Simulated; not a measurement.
# 1T-CdClBr monolayer in a perpendicular field, part 2 of 2

Aim: how the 1T-CdClBr monolayer screens a field along its normal, and what the field does to its bands. A positive field points along +c.

Plane-wave DFT, PBE-D3(BJ), built-in PAW (set soft_1); PAW set soft_1.

So far, gap on the k-mesh (eV): step 2 (relaxation) 3.35.

## 3. Atoms held, field 0

A sawtooth potential applies the field, turning back in the middle of the vacuum. With the dipole correction the typed value is the field outside the slab. The induced dipole is small, so the SCF threshold is tight.

The cell differs from the one that the last finished run ended in (c 35.174 → 21.038 Å).

Contents of input.yaml:

```yaml
crystal:
  lattice:
    - [3.9251456971, 0.0, 0.0]
    - [-1.9625728485, 3.3992758872, 0.0]
    - [0.0, 0.0, 21.0377874256]
  atoms:
    - { symbol: Br, position: [0.6666666667, 0.3333333333, 0.4278016418] }
    - { symbol: Cd, position: [0.0, 0.0, 0.5045932641] }
    - { symbol: Cl, position: [0.3333333333, 0.6666666667, 0.5721983582] }
kpoints:
  mp_grid: { grid: [12, 12, 1] }
  band_path:
    path: [[0, 0, 0], [0.5, 0, 0], [0.33333333, 0.33333333, 0], [0, 0, 0]]
    npoints: 16
hamiltonian:
  xc: pbe
  dispersion: d3bj
  pseudopotentials: { kind: paw, paw: { folder: soft_1 } }
scf:
  occupations: { method: fermi_dirac, width: 0.02585 }
  convergence: { dr2_threshold: 1.0e-10 }
efield:
  axis: 3
  dipole_correction: true
  ramp_position: 0.97
  ramp_width: 0.06
  amplitude: 0
output:
  dos: { projected: true, e_range: [-6, 5] }
  write_potential: true
  write_density: true
  volumetric_format: npy
  elf: true
```

Started as:

```
$ dft run input.yaml --threads 2 --pin off --max-ram 3072MiB --backend cpu --events-out ev --progress --plain --runs-dir out
```

Numbers of over 12 decimals in the logs are rounded to 6 here.

What it wrote:

```text
[...]
Crystal: 3 atoms, lattice volume = 280.700 Å³
Basis set: ecut = 420 eV, 5531 PW (Γ)
Bands: 21, of which v1, the nominal top of the filled ones, is band 17 counted from 1 (16 counted from 0)
Symmetry: 6 space group operations
[...]
k-points: 19 of 144 (time reversal used)
[...]
SCF iter   1: F=—  HF=-12121.328366 eV  |F-HF|=—  |Δ(HF+E_count)|=         —  Δρ=1.66e-2  dr2=1.85e0  ethr=3.10e-3  p=0.000 e·Å  D=1.57e-7 V/Å  ΔV_dip=-0.00 eV  dr2_dipole=7.08e-5  V_vac-E_F(+/−)=5.45/5.45 eV  ⟨swp⟩=10.4  Hψ=2608  notcnv=0
efield: sawtooth ramp at fractional position 0.9700 (set: `efield.ramp_position`, or a place that a band, a saddle search or an elastic batch's reference lends), width 0.0600; the density the first Hamiltonian is built on has a dipole p = 0.000 e·Å; the dipole correction subtracts the counter field D = 1.57e-7 V/Å, which shifts the + side's vacuum level by -0.00 eV against the − side's; the planar-averaged density in the ramp window peaks in size at 1.8e-6 e/Å³
[...]
SCF iter   2: F=—  HF=-12120.770316 eV  |F-HF|=—  |Δ(HF+E_count)|=   5.58e-1  Δρ=7.66e-3  dr2=1.15e-1  ethr=3.10e-3  p=0.002 e·Å  D=1.35e-3 V/Å  ΔV_dip=-0.03 eV  dr2_dipole=5.49e-4  V_vac-E_F(+/−)=5.69/5.72 eV  ⟨swp⟩=3.5  Hψ=962  notcnv=0
[...]
SCF iter  11: F=-12120.748130 eV  HF=-12120.748130 eV  |F-HF|=2.55e-11  |Δ(HF+E_count)|=  2.00e-10  Δρ=4.39e-8  dr2=4.65e-12  ethr=1.00e-12  p=-0.014 e·Å  D=-8.97e-3 V/Å  ΔV_dip=0.19 eV  dr2_dipole=2.87e-14  V_vac-E_F(+/−)=5.73/5.54 eV  ⟨swp⟩=4.9  Hψ=1124  notcnv=0
SCF 1 converged in 11 iterations: F = -12120.748130 eV  dr2 = 4.65e-12
[...]
NSCF: frozen V_eff on 49 k-points
efield: sawtooth ramp at fractional position 0.9700 (kept from the solve that this one continues, or follows in the run), width 0.0600; the density the first Hamiltonian is built on has a dipole p = -0.014 e·Å; the dipole correction subtracts the counter field D = -8.97e-3 V/Å, which shifts the + side's vacuum level by +0.19 eV against the − side's; the planar-averaged density in the ramp window peaks in size at 1.7e-6 e/Å³
[...]
SCF converged after 11 iterations
Free energy (F): -12120.748130 eV
[...]
Internal energy: -12120.748130 eV  (E = F + TS)
E sigma→0 (E₀):  -12120.748130 eV
Fermi energy:    -2.320331 eV
Dipole field:    D = -0.008971 V/Å  (p = -0.013917 e·Å, saw-weighted, corrected)
Work function:   Φ+ = 5.7289 eV   Φ− = 5.5402 eV
Levels:          The Fermi level and band energies are counted from a zero that moves with the ramp; work functions are not
[...]
--- Band table (eV; the first three rows and the last of 19) ---
  k-point 0: bands = [... 13 lower, -4.9700, -4.9700, -4.0150, -4.0150, -0.6645, 1.5588, 2.9529, 3.1241]
  k-point 1: bands = [... 13 lower, -5.0134, -4.9450, -4.2225, -4.0412, -0.4659, 1.8174, 3.0050, 3.1880]
  k-point 2: bands = [... 13 lower, -5.1364, -4.8862, -4.6644, -4.1037, -0.0445, 2.3375, 3.0714, 3.3948]
  k-point 18: bands = [... 13 lower, -6.2439, -5.9838, -4.7391, -4.4910, 0.5526, 3.6397, 3.7245, 5.0183]
```

It took 13 s on 2 threads of Arm Neoverse V1, shared host; peak memory 0.51 GiB; 26 s of CPU time.

This step gave:

```yaml
dipole_along_the_normal: -0.01392 e·Å
gap_along_the_path: 3.350 eV
smallest_direct_gap_along_the_path: 3.350 eV
step_between_the_vacuum_levels: 0.1887 eV
ionisation_energy_upper_face: 7.424 eV
electron_affinity_upper_face: 4.073 eV
ionisation_energy_lower_face: 7.235 eV
gap_the_smaller_of_path_and_mesh: 3.350 eV
```

Running mean over a fixed 2.8 Å (it still follows the layers) of the planar mean; the ramp of the sawtooth is left out. Electron's electrostatic potential energy less the Fermi level against z:

z (Å), electron's electrostatic potential energy less the Fermi level (eV) and a bar from the least value:
```
      3.0       5.54 #############################
      3.5       5.54 #############################
      4.0       5.54 #############################
      4.5       5.54 #############################
      5.0       5.54 #############################
      5.5       5.53 #############################
      6.0       5.51 #############################
      6.5       5.40 #############################
      7.0       4.85 ###########################
      7.5       3.15 ######################
      8.0       0.99 ################
      8.5      -0.62 ############
      9.0      -2.23 #######
      9.5      -3.92 ##
     10.0      -4.57 
     10.5      -4.21 #
     11.0      -3.87 ##
     11.5      -3.18 ####
     12.0      -1.50 #########
     12.5       0.34 ##############
     13.0       2.03 ###################
     13.5       3.78 ########################
     14.0       5.16 ############################
     14.5       5.63 ##############################
     15.0       5.71 ##############################
     15.5       5.73 ##############################
     16.0       5.73 ##############################
     16.5       5.73 ##############################
     17.0       5.73 ##############################
     17.5       5.73 ##############################
     18.0       5.73 ##############################
```

The density of states has structure finer than the step of the table below, so its rows give means over 0.5 eV, whole bins alone (the curve runs from -6 to 3.65 eV). Peaks (eV: height): -5.17: 19.2, -4.15: 5.72, -3.24: 6.30, -2.33: 14.0, -2.14: 10.2, 2.57: 5.47, 2.82: 6.34.

The density of states by energy, zero at the Fermi level of the run, which the smearing sets inside the gap; means over each step:

| energy (eV) | density of states (states/eV a cell) |
| --- | --- |
| -5.5 | 0.0415 |
| -5.0 | 4.24 |
| -4.5 | 1.11 |
| -4.0 | 2.27 |
| -3.5 | 3.69 |
| -3.0 | 3.56 |
| -2.5 | 3.84 |
| -2.0 | 5.10 |
| -1.5 | 0.144 |
| -1.0 | 0 |
| -0.5 | 0 |
| 0.0 | 0 |
| 0.5 | 0 |
| 1.0 | 0 |
| 1.5 | 0.0189 |
| 2.0 | 0.344 |
| 2.5 | 2.90 |
| 3.0 | 0.860 |

Projected DOS per atom over height of the atomic layer and energy from the Fermi level. Layers: Br Cd Cl from below.

Ten even steps from '_' (0.00 states/eV) to '@' (3.83 states/eV), each cell a mean:
```
______
__..__
..==..
______
______
______
______
______
______
______
______
______
**__..
@@__==
::__--
==__##
::__++
::__--
..__..
::::--
....::
______
```
Columns: height of the atomic layer (Å) from 9 to 12.0 (not evenly spaced); rows upwards: energy from the Fermi level (eV) from -5.96 to 3.58.

The electronic bands at the labelled points (eV, zero at the Fermi level of the run, which the smearing sets inside the gap):

```csv
point,band 14,band 15,band 16,band 17,band 18,band 19,band 20,band 21
Γ,-2.65,-2.65,-1.69,-1.69,1.66,3.88,5.27,5.44
halfway,-2.99,-2.87,-2.38,-1.85,2.58,4.72,5.80,6.10
M,-3.36,-3.26,-2.16,-1.95,2.31,4.64,6.66,6.83
halfway,-3.70,-3.32,-2.28,-2.14,2.64,5.29,6.48,7.01
K,-3.92,-3.66,-2.42,-2.17,2.87,5.96,6.04,7.34
halfway,-3.45,-2.79,-2.32,-2.07,2.74,5.30,5.56,6.36
Γ,-2.65,-2.65,-1.69,-1.69,1.66,3.88,5.27,5.44
```

The electronic bands as a text plot (rows in eV, shown from -5.2 to 5.4 only):

```
    5.2 |++++++++                 +++              ++++++++++++++
    4.8 |      +++++++++++++++++++                       +++
    4.3 |   +++                                             +
    3.9 |+++                                                 ++++
    3.4 |
    3.0 |                            +++++++++++++++
    2.5 |       ++++++++++++   ++++++               ++++++
    2.1 |   ++++            +++                           +++
    1.7 |+++                                                 ++++
    1.2 |
    0.8 |
    0.3 |
   -0.1 |
   -0.6 |
   -1.0 |
   -1.5 |
   -1.9 |*************************             ******************
   -2.3 |      *********************************************
   -2.8 |************                            ****************
   -3.2 |      **   ******************       ****   ********
   -3.7 |        ****           *************  ********
   -4.1 |            ****           ***************
   -4.6 |******          ***********                      *******
   -5.0 |      *******************************************
         Γ                   M           K                      Γ
```

Valence density in the ca plane at fractional y = 0.000, with atoms of Cd within 0.2 Å of it. It is the smooth field of the valence electrons, not physical close to the nuclei.

Values in units of 1e0 e/Å³, 6 rows by 16 columns, each cell a mean:
```
0.0 0.0 0.0 0.0 0.0 0.0 0.0 0.1 5.7 5.7 0.1 0.0 0.0 0.0 0.0 0.0
0.0 0.0 0.0 0.0 0.0 0.0 0.1 0.2 0.4 0.4 0.1 0.0 0.0 0.0 0.0 0.0
0.0 0.0 0.0 0.0 0.0 0.0 0.1 0.3 0.1 0.1 0.2 0.1 0.0 0.0 0.0 0.0
0.0 0.0 0.0 0.0 0.0 0.0 0.1 0.3 0.1 0.1 0.2 0.1 0.0 0.0 0.0 0.0
0.0 0.0 0.0 0.0 0.0 0.0 0.0 0.1 1.0 1.0 0.1 0.0 0.0 0.0 0.0 0.0
0.0 0.0 0.0 0.0 0.0 0.0 0.0 0.1 8.6 8.4 0.1 0.0 0.0 0.0 0.0 0.0
```
Columns run along c (16.0 Å, from fractional 0.09 to 0.85 of the cell), rows up along a (3.9 Å). Atoms in or near the plane, at fractional coordinates: Cd at (0.50, 0.00).

Electrostatic potential energy in the ca plane at fractional y = 0.000, with atoms of Cd within 0.2 Å of it. With pseudopotentials it is smooth inside the atoms' cores, unlike the true potential.

Ten even steps from '0' (-25 eV) to '9' (3 eV), each cell a mean:
```
99999999999999999999861000048999999999999999
99999999999999999999874100268999999999999999
99999999999999999999887655788999999999999999
99999999999999999998888888888899999999999999
99999999999999999987788899888899999999999999
99999999999999999988788888888899999999999999
99999999999999999998888777888999999999999999
99999999999999999999886312578999999999999999
99999999999999999999872000058999999999999999
99999999999999999999860000037999999999999999
```
Columns run along c (16.0 Å, from fractional 0.09 to 0.85 of the cell; values clipped at the 3rd and 97th percentile), rows up along a (3.9 Å). Atoms in or near the plane, at fractional coordinates: Cd at (0.50, 0.00).

ELF in the ca plane at fractional y = 0.000, with atoms of Cd within 0.2 Å of it. It is the smooth field of the valence electrons, not physical close to the nuclei.

Ten even steps from '0' (0.00) to '9' (0.91), each cell a mean:
```
00000000000000000000013587420000000000000000
00000000000000000011112343211100000000000000
00000000000000001345531111113432000000000000
00000000000000013577763101257764200000000000
00000000000000024688875201478875310000000000
00000000000000024678875101367765310000000000
00000000000000012466652111135543100000000000
00000000000000000123311232111211000000000000
00000000000000000000112465310000000000000000
00000000000000000000013698421000000000000000
```
Columns run along c (16.0 Å, from fractional 0.09 to 0.85 of the cell), rows up along a (3.9 Å). Atoms in or near the plane, at fractional coordinates: Cd at (0.50, 0.00).

The gap is 3.35 eV, with the valence edge 7.42 eV and the conduction edge 4.07 eV under the upper vacuum level.

## 4. Atoms held, field 0.1 V/Å

input.yaml: that of step 3 with these lines changed.

```diff
@@ -24,7 +24,6 @@
   dipole_correction: true
-  ramp_position: 0.97
-  ramp_width: 0.06
-  amplitude: 0
+  ramp_position: 0.9392
+  ramp_width: 0.1131
+  amplitude: 0.1
 output:
-  dos: { projected: true, e_range: [-6, 5] }
   write_potential: true
@@ -32,2 +31 @@
   volumetric_format: npy
-  elf: true
```

What it wrote:

```text
[...]
Crystal: 3 atoms, lattice volume = 280.700 Å³
Basis set: ecut = 420 eV, 5531 PW (Γ)
Bands: 21, of which v1, the nominal top of the filled ones, is band 17 counted from 1 (16 counted from 0)
Symmetry: 6 space group operations
[...]
k-points: 19 of 144 (time reversal used)
[...]
--- Band table (eV; the first three rows and the last of 19) ---
  k-point 0: bands = [... 13 lower, -4.9474, -4.9474, -4.0358, -4.0358, -0.6655, 1.5543, 2.6527, 3.3513]
  k-point 1: bands = [... 13 lower, -4.9915, -4.9446, -4.2423, -4.0613, -0.4662, 1.8111, 2.7220, 3.4214]
  k-point 2: bands = [... 13 lower, -5.1166, -4.8860, -4.6813, -4.1217, -0.0440, 2.3242, 2.8954, 3.4756]
  k-point 18: bands = [... 13 lower, -6.2422, -5.9879, -4.7348, -4.5044, 0.5517, 3.6303, 3.7220, 5.0478]
[key lines of the parts left out:]
SCF converged after 10 iterations
Free energy (F): -12120.748331 eV
Fermi energy:    -2.330953 eV
Dipole field:    D = 0.011570 V/Å  (p = 0.017948 e·Å, saw-weighted, corrected)
```

Run time: 13 s. Hardware: 2 threads; peak memory 0.47 GiB; 26 s of CPU time.

The dipole is 0.0179 e·Å, 0.0319 e·Å from its value without field, and the gap 3.370 eV.

## 5. Single point, field -0.1 V/Å

input.yaml: that of step 4 with these lines changed.

```diff
@@ -26,3 +26,3 @@
   ramp_width: 0.1131
-  amplitude: 0.1
+  amplitude: -0.1
 output:
```

What it wrote:

```text
[...]
Crystal: 3 atoms, lattice volume = 280.700 Å³
Basis set: ecut = 420 eV, 5531 PW (Γ)
Bands: 21, of which v1, the nominal top of the filled ones, is band 17 counted from 1 (16 counted from 0)
Symmetry: 6 space group operations
[...]
k-points: 19 of 144 (time reversal used)
[...]
--- Band table (eV; the first three rows and the last of 19) ---
  k-point 0: bands = [... 13 lower, -4.9920, -4.9780, -3.9931, -3.9931, -0.6639, 1.5616, 2.8224, 3.2129]
  k-point 1: bands = [... 13 lower, -5.0348, -4.9439, -4.2015, -4.0199, -0.4658, 1.8202, 2.8928, 3.2575]
  k-point 2: bands = [... 13 lower, -5.1559, -4.8852, -4.6455, -4.0843, -0.0451, 2.3363, 3.0592, 3.3342]
  k-point 18: bands = [... 13 lower, -6.2456, -5.9782, -4.7416, -4.4762, 0.5542, 3.6485, 3.7265, 4.9855]
[key lines of the parts left out:]
SCF converged after 11 iterations
Free energy (F): -12120.751114 eV
Fermi energy:    -2.309252 eV
Dipole field:    D = -0.029506 V/Å  (p = -0.045771 e·Å, saw-weighted, corrected)
```

It took 13 s on 2 threads; peak memory 0.47 GiB.

The dipole is -0.0458 e·Å, -0.0319 e·Å from its value without field, and the gap 3.329 eV.

## 6. Response, atoms held

This step: plane-wave DFT, PBE-D3(BJ), built-in PAW (set soft_1); response to a field along the normal, atoms held; PAW set soft_1.

The dipoles give the slope, and the difference of two potentials shows where the field is screened.

This step gave:

```yaml
equivalent_conductor_thickness_p_eps_0ae: 4.321 Å
distance_between_the_outer_atoms: 3.038 Å
```

The dipole of the cell by applied field:

```
applied field (V/Å)  dipole of the cell (e·Å)
            -0.1000                   -0.0458
             0.0000                   -0.0139
             0.1000                    0.0179
```

Local field over the applied field, running mean. From the potentials at -0.1 and 0.1 V/Å; running mean over 2.5 Å. Table of local field over applied field by z:

```csv
z (Å),local field over applied field
4.09,1.000
4.38,1.000
4.82,0.999
5.11,0.997
5.55,0.992
5.84,0.984
6.14,0.969
6.57,0.925
6.87,0.872
7.16,0.798
7.60,0.661
7.89,0.563
8.33,0.415
8.62,0.326
8.91,0.254
9.35,0.189
9.64,0.172
9.93,0.169
10.37,0.173
10.66,0.180
11.10,0.200
11.40,0.219
11.69,0.250
12.13,0.330
12.42,0.404
12.71,0.491
13.15,0.631
13.44,0.723
13.88,0.845
14.17,0.906
14.46,0.947
14.90,0.980
15.19,0.990
15.49,0.995
15.92,0.998
16.22,0.999
16.65,1.000
16.95,1.000
```

Electrons, planar mean, per unit field. Table of induced electron density by z:

```
z (Å)  induced electron density (e/Å³ per V/Å)
 4.09                                   7.1e-7
 4.53                                   2.3e-6
 4.97                                   7.3e-6
 5.41                                   2.2e-5
 5.84                                   6.6e-5
 6.28                                   1.9e-4
 6.72                                   4.9e-4
 7.16                                  0.00120
 7.60                                  0.00249
 8.04                                  0.00359
 8.47                                  0.00229
 8.91                                   8.4e-4
 9.35                                   2.6e-4
 9.79                                 -0.00101
10.23                                  -8.3e-4
10.81                                   4.0e-4
11.25                                   7.5e-4
11.69                                  -2.7e-4
12.13                                 -0.00111
12.56                                 -0.00266
13.00                                 -0.00331
13.44                                 -0.00196
13.88                                  -8.6e-4
14.32                                  -3.3e-4
14.76                                  -1.2e-4
15.19                                  -3.9e-5
15.63                                  -1.3e-5
16.07                                  -3.9e-6
16.51                                  -1.2e-6
16.95                                  -3.6e-7
```

The smaller of the gaps on the path and on the k-mesh, counted as 0 under 0.03 eV; in a wide-gap layer a fall can come from a state in the tilted vacuum. Gap against applied field:

| applied field (V/Å) | gap (eV) |
| --- | --- |
| -0.1000 | 3.33 |
| 0.0000 | 3.35 |
| 0.1000 | 3.37 |

By hand: between -0.1 and 0.1 V/Å the dipole changes by 0.06372 e·Å, a slope of 0.3186 e·Å²/V. A perfect conductor of thickness t has p = ε₀AEt, so t = 180.95 × 0.3186 / 13.343 = 4.32 Å (e/ε₀ = 180.95 V·Å, A in Å²).

The induced dipole is that of a conductor 4.32 Å thick.

## 7. Summary of results

```
gap without field                          : 3.35 eV
ionisation energy, upper face              : 7.42 eV
electron affinity, upper face              : 4.07 eV
step between the vacuum levels             : 0.189 eV
equivalent conductor thickness, atoms held : 4.32 Å
```

What this shows: The induced dipole equals that of a perfect conductor 4.32 Å thick, while the outer atoms lie 3.04 Å apart; an out-of-plane ε follows only once a thickness t is chosen, by 1 − 1/ε = 4.32 Å / t. The two faces differ: the vacuum level above lies 0.19 eV higher than the one below. The gap goes from 3.35 eV to 3.33 eV at -0.1 V/Å. Semilocal functionals give gaps that are too small, and excitons are not included. Spin-orbit coupling is left out, which matters for the bands of elements this heavy.

[Logs are printed without paths, hosts, clocks, repeated set-up lines and the standing remarks that a program may print on its own settings, such as how far it seeks lower states.]

[Hosts, paths, dates, database ids (printed as entryN), source tags and the programs' standing remarks are cut or masked in the printed files.]

[Maps of the electrostatic potential energy from the program leave out the sawtooth potential of an applied field or a dipole correction, so their vacuum need not be flat; planar profiles and work functions include it.]

[The density of states shown here was stored with 400 of the rows of the run's finer table, so its peaks can read low, often by over a quarter, or be missed, and its means over a window can be off by a tenth or more.]
